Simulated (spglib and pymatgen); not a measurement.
Space group C2/m (No. 12); a = 14.748 Å, b = 2.887 Å, c = 4.581 Å, α = 90.00°, β = 90.35°, γ = 90.00°

| atom | site | symmetry | x | y | z |
|---|---|---|---|---|---|
| Mn | 2c | 2/m | 0.5000 | 0.5000 | 0.5000 |
| Mn | 4i | m | 0.3551 | 0.0000 | 0.0276 |
| H | 4i | m | 0.1814 | 0.0000 | 0.4046 |
| O | 4i | m | 0.0449 | 0.5000 | 0.2748 |
| O | 4i | m | 0.1141 | 0.0000 | 0.7198 |
| O | 4i | m | 0.2046 | 0.0000 | 0.2016 |

Question: Which lines does a powder of this crystal give with Ag Kα radiation (λ = 0.560885 Å)?

Answer: Simulated powder pattern, Ag Kα, λ = 0.560885 Å (kinematic, ideal powder, no thermal factors, no anomalous dispersion; the 30 strongest lines at most, above 1 %, up to 2θ = 30°):

```csv
2θ (°),d (Å),I/Imax (%),hkl
4.36,7.374,33,(200)
7.02,4.581,30,(001)
8.24,3.902,100,(-2 0 1)
8.29,3.880,54,(201)
8.72,3.687,16,(400)
11.17,2.881,80,(-4 0 1)
11.24,2.864,77,(401)
12.94,2.490,42,(310)
13.10,2.458,37,(600)
13.36,2.411,52,(-1 1 1)
13.37,2.408,90,(111)
14.75,2.185,43,(311)
14.84,2.171,28,(-6 0 1)
14.92,2.160,12,(601)
15.62,2.063,16,(510)
19.12,1.688,81,(-3 1 2)
19.18,1.683,54,(312)
19.21,1.681,22,(-6 0 2)
20.22,1.598,36,(-7 1 1)
20.28,1.593,49,(711)
21.13,1.530,14,(512)
22.40,1.444,31,(020)
22.59,1.432,15,(802)
22.70,1.425,23,(910)
22.98,1.408,15,(403)
23.01,1.406,12,(-10 0 1)
24.10,1.344,23,(113)
25.10,1.291,14,(-4 2 1)
25.13,1.289,14,(421)
26.67,1.216,16,(11 1 0)
```

Structure: Materials Project mp-1004758, relaxed with DFT. (spglib and pymatgen; tolerance 0.01 Å.)
